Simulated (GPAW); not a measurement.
# Work function of 2H-ZrBr2 monolayer at several levels

How far do functional and basis move the work function of 2H-ZrBr2 monolayer? Where a layer proves gapped, the work function hangs on where the smearing puts the Fermi level, and the band edges take its place.

Program: GPAW 26.7.0. Level of theory: GPAW, PAW setups; layer in a repeated cell with vacuum, relaxation of atoms and in-plane cell, in the first sound run; inputs show where later runs differ. Results are calculated unless marked as measured.

This is a report of a sequence of runs, with most program output left out.

### Step 1. The structure

The cell holds 3 atoms: 2 Br and 1 Zr. Its edges and angles: a = 3.798 Å, b = 3.798 Å, c = 19.741 Å, α = 90.0°, β = 90.0°, γ = 120.0°. Vacuum lies along c.

### Step 2. Relaxation

The atoms are relaxed first, since the surface dipole, and with it the work function, follows the positions of the outer layers.

File run.py:

```python
import json
import numpy as np
from ase import Atoms
from ase.filters import FrechetCellFilter
from ase.optimize import BFGS
from gpaw import GPAW, PW

slab = Atoms(
    ['Br', 'Zr', 'Br'],
    positions=[
        [-0.00000, 2.19295, 8.00000],
        [0.00000, 0.00000, 9.87077],
        [-0.00000, 2.19295, 11.74154]],
    cell=[[3.7983, 0.0, 0.0], [-1.89915, 3.28942, 0.0], [0.0, 0.0, 19.7415]],
    pbc=[True, True, True])

slab.calc = GPAW(mode=PW(600), xc='PBE', kpts={'size': (9, 9, 1), 'gamma': True},
                 occupations={'name': 'fermi-dirac', 'width': 0.05}, nbands='160%',
                 convergence={'density': 1e-05}, maxiter=200,
                 symmetry={'tolerance': 1e-3}, txt='slab.txt')
result = {}
# The in-plane cell is free; stress needs a cell that repeats along all three vectors
path = []
opt = BFGS(FrechetCellFilter(slab, mask=[1, 1, 0, 0, 0, 1]), maxstep=0.2)
opt.attach(lambda: path.append((slab.get_potential_energy(), slab.positions.tolist(), slab.get_forces().tolist())))
result['relaxed'] = bool(opt.run(fmax=0.02, steps=45))
result['path'] = path
result['cell'] = slab.cell.tolist()
print('in-plane lattice', slab.cell.cellpar().round(4)[[0, 1, 5]])
energy = slab.get_potential_energy()
fermi = slab.calc.get_fermi_level()
v = slab.calc.get_electrostatic_potential().mean((0, 1)) - fermi
n = slab.calc.get_pseudo_density().mean((0, 1))
L = slab.cell[2, 2]
z = np.arange(len(v)) * L / len(v)
low, high = slab.positions[:, 2].min(), slab.positions[:, 2].max()
below, above = np.interp([low - 5.8, high + 5.8], z, v)
slopes = [np.interp(x, z, np.gradient(v, z)) for x in (low - 5.8, high + 5.8)]
eps = np.array([[slab.calc.get_eigenvalues(k, s) for k in range(len(slab.calc.get_ibz_k_points()))]
                for s in range(slab.calc.get_number_of_spins())]) - fermi
top, bottom = eps[eps < 0].max(), eps[eps > 0].min()
dipole = slab.get_dipole_moment()[2]
print(f'energy {energy:.4f} eV, Fermi level {fermi:.4f} eV, dipole {dipole:.5f} e A')
print(f'potential 5.8 A off the faces, from the Fermi level: lower {below:.4f} eV, upper {above:.4f} eV')
print(f'slope of the potential there: lower {slopes[0]:.5f}, upper {slopes[1]:.5f} eV/A')
print(f'nearest levels on the mesh: {top:.4f} and {bottom:.4f} eV')
print('magnetic moment', round(slab.get_magnetic_moment(), 3))
result.update(energy=energy, fermi=fermi, dipole=dipole, below=below, above=above, slopes=slopes, edges=[top, bottom],
              z=z.tolist(), v=v.tolist(), n=n.tolist(), positions=slab.positions.tolist(),
              forces=slab.get_forces(apply_constraint=False).tolist(), moments=slab.get_magnetic_moments().tolist())
json.dump(result, open('result.json', 'w'))
```

Run with:

```
$ OMP_NUM_THREADS=1 OPENBLAS_NUM_THREADS=1 python run.py
```

The job ended after 5.2 min (1 thread of Arm Neoverse V1, shared host; peak memory 0.38 GiB).

Numbers from this step:

```yaml
dipole_along_the_normal: 4.39e-4 e·Å
levels_nearest_the_fermi_level_on_the_mesh: -0.3974, 0.4599 eV from the Fermi level
```

The electrostatic potential energy of an electron (without an applied field's), less the Fermi level, planar mean by z:

| z (Å) | electrostatic potential energy of an electron (without an applied field's), less the Fermi level, planar mean (eV) |
| --- | --- |
| 0.0 | 3.29 |
| 0.5 | 3.29 |
| 1.0 | 3.29 |
| 1.5 | 3.29 |
| 2.0 | 3.29 |
| 2.5 | 3.29 |
| 3.0 | 3.29 |
| 3.5 | 3.29 |
| 4.0 | 3.29 |
| 4.5 | 3.29 |
| 5.0 | 3.29 |
| 5.5 | 3.28 |
| 6.0 | 3.22 |
| 6.5 | 2.93 |
| 7.0 | 1.48 |
| 7.5 | -5.00 |
| 8.0 | -16.0 |
| 8.5 | -8.65 |
| 9.0 | -4.91 |
| 9.5 | -13.4 |
| 10.0 | -18.0 |
| 10.5 | -7.86 |
| 11.0 | -5.10 |
| 11.5 | -14.3 |
| 12.0 | -11.2 |
| 12.5 | -0.592 |
| 13.0 | 2.50 |
| 13.5 | 3.13 |
| 14.0 | 3.25 |
| 14.5 | 3.28 |
| 15.0 | 3.29 |
| 15.5 | 3.29 |
| 16.0 | 3.29 |
| 16.5 | 3.29 |
| 17.0 | 3.29 |
| 17.5 | 3.29 |
| 18.0 | 3.29 |
| 18.5 | 3.29 |
| 19.0 | 3.29 |
| 19.5 | 3.29 |

The pseudo valence density, planar mean oscillates, so the rows of the table below give means over windows of 0.5 Å about each position, cut where the curve ends. Its maxima inside the range that stand out by 2 % of the span (Å: e/Å³): 8.46: 0.406, 9.87: 1.01, 11.28: 0.406. Its minima: 8.99: 0.296, 10.75: 0.296.

Table of pseudo valence density, planar mean by z; means over each step:

```
z (Å)  pseudo valence density, planar mean (e/Å³)
  4.5                                      4.9e-5
  5.0                                      2.1e-4
  5.5                                      9.9e-4
  6.0                                     0.00485
  6.5                                      0.0242
  7.0                                       0.111
  7.5                                       0.303
  8.0                                       0.363
  8.5                                       0.382
  9.0                                       0.325
  9.5                                       0.629
 10.0                                       0.858
 10.5                                       0.399
 11.0                                       0.346
 11.5                                       0.380
 12.0                                       0.350
 12.5                                       0.202
 13.0                                      0.0524
 13.5                                      0.0104
 14.0                                     0.00203
 14.5                                      4.4e-4
 15.0                                      1.0e-4
```

The relaxation lowered the energy of the cell by 0.338 eV (energies extrapolated to zero smearing; the optimiser's log prints free energies). The largest force left on a free atom is 0.012 eV/Å.

### Step 3. Plane waves, PBE

With the geometry fixed, the planar mean of the potential gives the vacuum level on each side.

This step: GPAW, PAW setups; slab in vacuum (GPAW 26.7.0).

The cell differs from the one that the last finished run ended in (c 19.741 → 19.655 Å).

run.py, as its differences from that of step 2:

```diff
@@ -3,4 +3,2 @@
 from ase import Atoms
-from ase.filters import FrechetCellFilter
-from ase.optimize import BFGS
 from gpaw import GPAW, PW
@@ -10,21 +8,14 @@
     positions=[
-        [-0.00000, 2.19295, 8.00000],
-        [0.00000, 0.00000, 9.87077],
-        [-0.00000, 2.19295, 11.74154]],
-    cell=[[3.7983, 0.0, 0.0], [-1.89915, 3.28942, 0.0], [0.0, 0.0, 19.7415]],
-    pbc=[True, True, True])
+        [-0.00000, 2.05412, 8.00000],
+        [-0.00000, 0.00000, 9.82764],
+        [-0.00000, 2.05412, 11.65527]],
+    cell=[[3.55785, 0.0, 0.0], [-1.77892, 3.08118, 0.0], [0.0, 0.0, 19.6553]],
+    pbc=[True, True, False])
 
-slab.calc = GPAW(mode=PW(600), xc='PBE', kpts={'size': (9, 9, 1), 'gamma': True},
+slab.calc = GPAW(mode=PW(400), xc='PBE', kpts={'size': (9, 9, 1), 'gamma': True},
                  occupations={'name': 'fermi-dirac', 'width': 0.05}, nbands='160%',
                  convergence={'density': 1e-05}, maxiter=200,
+                 poissonsolver={'dipolelayer': 'xy'},
                  symmetry={'tolerance': 1e-3}, txt='slab.txt')
 result = {}
-# The in-plane cell is free; stress needs a cell that repeats along all three vectors
-path = []
-opt = BFGS(FrechetCellFilter(slab, mask=[1, 1, 0, 0, 0, 1]), maxstep=0.2)
-opt.attach(lambda: path.append((slab.get_potential_energy(), slab.positions.tolist(), slab.get_forces().tolist())))
-result['relaxed'] = bool(opt.run(fmax=0.02, steps=45))
-result['path'] = path
-result['cell'] = slab.cell.tolist()
-print('in-plane lattice', slab.cell.cellpar().round(4)[[0, 1, 5]])
 energy = slab.get_potential_energy()
```

It took 21 s on 1 thread; peak memory 0.19 GiB.

Numbers from this step:

- dipole along the normal: -3.30e-4 e·Å
- levels nearest the Fermi level on the mesh: -0.3970, 0.4595 eV from the Fermi level
- upper work function: 3.297 eV
- lower work function: 3.292 eV
- upper ionisation energy: 3.694 eV

Electrostatic potential energy of an electron (without an applied field's), less the Fermi level, planar mean against z:

```
z (Å)  electrostatic potential energy of an electron (without an applied field's), less the Fermi level, planar mean (eV)
    0                                                                                                                3.29
    1                                                                                                                3.29
    2                                                                                                                3.29
    3                                                                                                                3.29
    4                                                                                                                3.29
    5                                                                                                                3.29
    6                                                                                                                3.20
    7                                                                                                                1.20
    8                                                                                                               -16.2
    9                                                                                                               -5.23
   10                                                                                                               -17.4
   11                                                                                                               -5.53
   12                                                                                                               -10.1
   13                                                                                                                2.61
   14                                                                                                                3.27
   15                                                                                                                3.29
   16                                                                                                                3.30
   17                                                                                                                3.30
   18                                                                                                                3.30
   19                                                                                                                3.30
```

Pseudo valence density, planar mean against z:

z (Å), pseudo valence density, planar mean (e/Å³) and a bar from the least value:
```
     0.00       0.00 
     0.61       0.00 
     1.02       0.00 
     1.64       0.00 
     2.05       0.00 
     2.66       0.00 
     3.07       0.00 
     3.69       0.00 
     4.30       0.00 
     4.71       0.00 
     5.32       0.00 
     5.73       0.00 
     6.35       0.01 #
     6.76       0.05 ##
     7.37       0.28 ##########
     7.98       0.35 ############
     8.39       0.41 ##############
     9.01       0.30 ###########
     9.42       0.56 ####################
    10.03       0.85 ##############################
    10.44       0.36 #############
    11.06       0.37 #############
    11.47       0.38 ##############
    12.08       0.36 #############
    12.69       0.10 ####
    13.10       0.03 #
    13.72       0.00 
    14.13       0.00 
    14.74       0.00 
    15.15       0.00 
    15.77       0.00 
    16.38       0.00 
    16.79       0.00 
    17.40       0.00 
    17.81       0.00 
    18.43       0.00 
    18.84       0.00 
    19.45       0.00
```

The layer is gapped, so the Fermi level lies somewhere inside the gap, set by smearing and numerics, and these work functions are no property of the material; the band edges below the vacuum level are. The potential is flat to 2.9e-5 eV/Å where it is read, so the vacuum is wide enough.

### Step 4. OptPBE vdW: xc = "optPBE-vdW"

The same geometry under optPBE-vdW, to see how far the functional moves the levels against the vacuum (the van der Waals functionals take revPBE setups).

run.py, as its differences from that of step 3:

```diff
@@ -14,3 +14,3 @@
 
-slab.calc = GPAW(mode=PW(400), xc='PBE', kpts={'size': (9, 9, 1), 'gamma': True},
+slab.calc = GPAW(mode=PW(400), xc='optPBE-vdW', kpts={'size': (9, 9, 1), 'gamma': True},
                  occupations={'name': 'fermi-dirac', 'width': 0.05}, nbands='160%',
```

Elapsed: 30 s, on 1 thread; peak memory 0.35 GiB.

Numbers from this step:

```yaml
levels_nearest_the_fermi_level_on_the_mesh: -0.3941, 0.4565 eV from the Fermi level
upper_work_function: 3.569 eV
lower_work_function: 3.564 eV
upper_ionisation_energy: 3.963 eV
```

Electrostatic potential energy of an electron (without an applied field's), less the Fermi level, planar mean against z:

| z (Å) | electrostatic potential energy of an electron (without an applied field's), less the Fermi level, planar mean (eV) |
| --- | --- |
| 0.0 | 3.57 |
| 0.5 | 3.56 |
| 1.0 | 3.56 |
| 1.5 | 3.56 |
| 2.0 | 3.56 |
| 2.5 | 3.56 |
| 3.0 | 3.56 |
| 3.5 | 3.56 |
| 4.0 | 3.56 |
| 4.5 | 3.56 |
| 5.0 | 3.56 |
| 5.5 | 3.54 |
| 6.0 | 3.45 |
| 6.5 | 3.09 |
| 7.0 | 1.37 |
| 7.5 | -5.91 |
| 8.0 | -16.1 |
| 8.5 | -7.72 |
| 9.0 | -5.23 |
| 9.5 | -14.4 |
| 10.0 | -17.4 |
| 10.5 | -7.16 |
| 11.0 | -5.51 |
| 11.5 | -14.9 |
| 12.0 | -9.95 |
| 12.5 | 0.0626 |
| 13.0 | 2.82 |
| 13.5 | 3.40 |
| 14.0 | 3.53 |
| 14.5 | 3.56 |
| 15.0 | 3.57 |
| 15.5 | 3.57 |
| 16.0 | 3.57 |
| 16.5 | 3.57 |
| 17.0 | 3.57 |
| 17.5 | 3.57 |
| 18.0 | 3.57 |
| 18.5 | 3.57 |
| 19.0 | 3.57 |
| 19.5 | 3.57 |

Table of pseudo valence density, planar mean by z:

z (Å), pseudo valence density, planar mean (e/Å³) and a bar from the least value:
```
     0.00       0.00 
     0.61       0.00 
     1.02       0.00 
     1.64       0.00 
     2.05       0.00 
     2.66       0.00 
     3.07       0.00 
     3.69       0.00 
     4.30       0.00 
     4.71       0.00 
     5.32       0.00 
     5.73       0.00 
     6.35       0.01 #
     6.76       0.05 ##
     7.37       0.28 ##########
     7.98       0.35 ############
     8.39       0.41 ##############
     9.01       0.30 ##########
     9.42       0.56 ####################
    10.03       0.85 ##############################
    10.44       0.36 #############
    11.06       0.37 #############
    11.47       0.38 ##############
    12.08       0.36 #############
    12.69       0.10 ####
    13.10       0.03 #
    13.72       0.00 
    14.13       0.00 
    14.74       0.00 
    15.15       0.00 
    15.77       0.00 
    16.38       0.00 
    16.79       0.00 
    17.40       0.00 
    17.81       0.00 
    18.43       0.00 
    18.84       0.00 
    19.45       0.00
```

Force by atom:

```
atom  x (eV/Å)  y (eV/Å)  z (eV/Å)   size
 Br1     0.000     0.000    -0.260  0.260
 Zr2     0.000     0.000     0.000  0.000
 Br3     0.000     0.000     0.260  0.260
```

The highest filled level lies 0.394 eV under the Fermi level, so the ionisation energy from the upper face is 3.569 + 0.394 = 3.963 eV, against 3.694 eV in the base run.

### Step 5. Self-consistent run: xc = "vdW-DF2"

The same geometry under vdW-DF2, to see how far the functional moves the levels against the vacuum (the van der Waals functionals take revPBE setups).

run.py, as its differences from that of step 4:

```diff
@@ -14,3 +14,3 @@
 
-slab.calc = GPAW(mode=PW(400), xc='optPBE-vdW', kpts={'size': (9, 9, 1), 'gamma': True},
+slab.calc = GPAW(mode=PW(400), xc='vdW-DF2', kpts={'size': (9, 9, 1), 'gamma': True},
                  occupations={'name': 'fermi-dirac', 'width': 0.05}, nbands='160%',
```

Run time: 33 s. Hardware: 1 thread; peak memory 0.35 GiB.

Numbers from this step:

| Quantity | Value |
| --- | --- |
| levels nearest the Fermi level on the mesh | -0.3950, 0.4577 eV from the Fermi level |
| upper work function | 3.738 eV |
| lower work function | 3.733 eV |
| upper ionisation energy | 4.133 eV |

The electrostatic potential energy of an electron (without an applied field's), less the Fermi level, planar mean by z:

| z (Å) | electrostatic potential energy of an electron (without an applied field's), less the Fermi level, planar mean (eV) |
| --- | --- |
| 0 | 3.74 |
| 1 | 3.73 |
| 2 | 3.73 |
| 3 | 3.73 |
| 4 | 3.73 |
| 5 | 3.73 |
| 6 | 3.62 |
| 7 | 1.47 |
| 8 | -16.1 |
| 9 | -5.40 |
| 10 | -17.6 |
| 11 | -5.63 |
| 12 | -9.93 |
| 13 | 2.96 |
| 14 | 3.70 |
| 15 | 3.73 |
| 16 | 3.74 |
| 17 | 3.74 |
| 18 | 3.74 |
| 19 | 3.74 |

The highest filled level lies 0.395 eV under the Fermi level, so the ionisation energy from the upper face is 3.738 + 0.395 = 4.133 eV, against 3.694 eV in the base run.

### Step 6. Self-consistent run: xc = "LDA"

The same geometry under LDA, to see how far the functional moves the levels against the vacuum.

run.py, as its differences from that of step 5:

```diff
@@ -14,3 +14,3 @@
 
-slab.calc = GPAW(mode=PW(400), xc='vdW-DF2', kpts={'size': (9, 9, 1), 'gamma': True},
+slab.calc = GPAW(mode=PW(400), xc='LDA', kpts={'size': (9, 9, 1), 'gamma': True},
                  occupations={'name': 'fermi-dirac', 'width': 0.05}, nbands='160%',
```

The job ended after 20 s (1 thread; peak memory 0.18 GiB).

This step gave:

```
levels nearest the Fermi level on the mesh : -0.3813, 0.4434 eV from the Fermi level
upper work function                        : 3.548 eV
lower work function                        : 3.543 eV
upper ionisation energy                    : 3.930 eV
```

The highest filled level lies 0.381 eV under the Fermi level, so the ionisation energy from the upper face is 3.548 + 0.381 = 3.930 eV, against 3.694 eV in the base run.

[end of part 1 of 2]

[Logs are printed without paths, hosts, clocks, repeated set-up lines and the standing remarks that a program may print on its own settings, such as how far it seeks lower states.]

[Hosts, paths, dates, database ids (printed as entryN), source tags and the programs' standing remarks are cut or masked in the printed files.]
